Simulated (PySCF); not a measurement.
Gas-phase reaction: SbF3 + 3 Cl = SbCl3 + 3 F

Computed with PySCF and rigid-rotor harmonic-oscillator thermochemistry at 1 bar. † marks an energy on the PBE0/def2-TZVP geometry and frequencies; other levels use their own. CCSD(T) freezes the core. Open shells (unrestricted): Cl (multiplicity 2), F (multiplicity 2); the rest are closed-shell singlets. Spin-orbit splitting is ignored; it lowers the true energy and changes the entropy of Cl, F. Sb: scalar-relativistic def2 core potential, no spin-orbit coupling. CCSD(T) isn't extrapolated to the basis-set limit.

```tsv
level	ΔH°(298 K), kJ
CCSD(T)/def2-TZVPP†	375
M06-2X/def2-TZVP†	___
PBE/def2-TZVP†	___
PBE0/def2-TZVP	___
ωB97M-V/def2-TZVP†	364
ωB97X-V/def2-TZVP†	376
```

### Question
Fill in the missing entries.

### Answer

- M06-2X/def2-TZVP†, ΔH°(298 K), kJ: 376
- PBE/def2-TZVP†, ΔH°(298 K), kJ: 397
- PBE0/def2-TZVP, ΔH°(298 K), kJ: 339
